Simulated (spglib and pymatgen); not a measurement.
Tm5Ni2Bi in I4/mcm

Space group I4/mcm (No. 140); a = b = 7.5183 Å, c = 13.3900 Å, α = β = γ = 90.00°

| atom | site | symmetry | x | y | z |
|---|---|---|---|---|---|
| Tm | 4c | 4/m.. | 0.0000 | 0.0000 | 0.0000 |
| Tm | 16l | ..m | 0.3442 | 0.1558 | 0.1323 |
| Ni | 8h | m.2m | 0.1331 | 0.3669 | 0.0000 |
| Bi | 4a | 422 | 0.0000 | 0.0000 | 0.2500 |

The cell is strained by -3 % along [110]; perpendicular directions and fractional coordinates are kept.

Q: Give the symmetry of the changed crystal and its independent sites.

A: Orthorhombic, point group mmm (order 8, from 16), Pearson symbol oF64. Sites in one of the equivalent settings:

Space group Fmmm (No. 69); a = 10.314 Å, b = 10.633 Å, c = 13.390 Å, α = β = γ = 90.00°

```
atom  site  symmetry       x       y       z
----  ----  --------  ------  ------  ------
Tm      8e     ..2/m  0.2500  0.2500  0.0000
Tm     16n       .m.  0.3442  0.0000  0.1323
Tm     16m       m..  0.0000  0.1558  0.1323
Ni      8g       2mm  0.1331  0.0000  0.0000
Ni      8h       m2m  0.0000  0.3669  0.0000
Bi      8f       222  0.2500  0.2500  0.2500
```

The structure is the DFT-relaxed one (GGA, GGA+U or r2SCAN) of Materials Project entry mp-1208016. By spglib and pymatgen, symprec 0.01 Å.
